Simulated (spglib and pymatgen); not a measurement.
## La(SiRu)2 structure problem

```cif
data_La2Ru4Si4
_chemical_formula_sum 'La2 Si4 Ru4'
_space_group_name_H-M_alt 'I4/mmm'
_space_group_IT_number 139
_space_group_name_Hall '-I 4 2'
_cell_length_a 4.23157
_cell_length_b 4.23157
_cell_length_c 9.98235
_cell_angle_alpha 90.000
_cell_angle_beta 90.000
_cell_angle_gamma 90.000
loop_
_atom_site_label
_atom_site_type_symbol
_atom_site_symmetry_multiplicity
_atom_site_Wyckoff_symbol
_atom_site_fract_x
_atom_site_fract_y
_atom_site_fract_z
_atom_site_occupancy
La1 La 2 a 0.00000 0.00000 0.00000 1
Si1 Si 4 e 0.00000 0.00000 0.35873 1
Ru1 Ru 4 d 0.00000 0.50000 0.25000 1
```

**Question.** List the strongest reflections for neutron radiation (λ = 1.5401 Å).

**Answer.** Simulated powder pattern, neutron, λ = 1.5401 Å (kinematic, ideal powder, no thermal factors, coherent scattering alone; the 30 strongest lines at most, above 1 %, up to 2θ = 90°):

| 2θ (°) | d (Å) | I/Imax (%) | hkl |
|---|---|---|---|
| 17.75 | 4.991 | 12 | (002) |
| 22.80 | 3.896 | 4.8 | (101) |
| 34.24 | 2.616 | 59 | (103) |
| 34.92 | 2.566 | 100 | (112) |
| 35.95 | 2.496 | 12 | (004) |
| 42.69 | 2.116 | 77 | (200) |
| 46.57 | 1.948 | 7.9 | (202) |
| 47.38 | 1.916 | 25 | (114) |
| 48.93 | 1.859 | 2.3 | (211) |
| 50.49 | 1.806 | 14 | (105) |
| 55.82 | 1.645 | 51 | (213) |
| 57.00 | 1.614 | 22 | (204) |
| 61.96 | 1.496 | 42 | (220) |
| 63.95 | 1.454 | 62 | (116) |
| 65.00 | 1.433 | 4.7 | (222) |
| 68.20 | 1.373 | 17 | (215) |
| 72.73 | 1.299 | 17 | (303) |
| 73.14 | 1.292 | 60 | (312) |
| 73.76 | 1.283 | 15 | (224) |
| 76.21 | 1.248 | 13 | (008) |
| 81.53 | 1.179 | 23 | (314) |
| 82.70 | 1.166 | 1.1 | (321) |
| 83.89 | 1.152 | 6.7 | (305) |
| 88.17 | 1.107 | 28 | (323) |

Coordinates from mp-5105 of the Materials Project (computed, not measured). (spglib and pymatgen; tolerance 0.01 Å.)
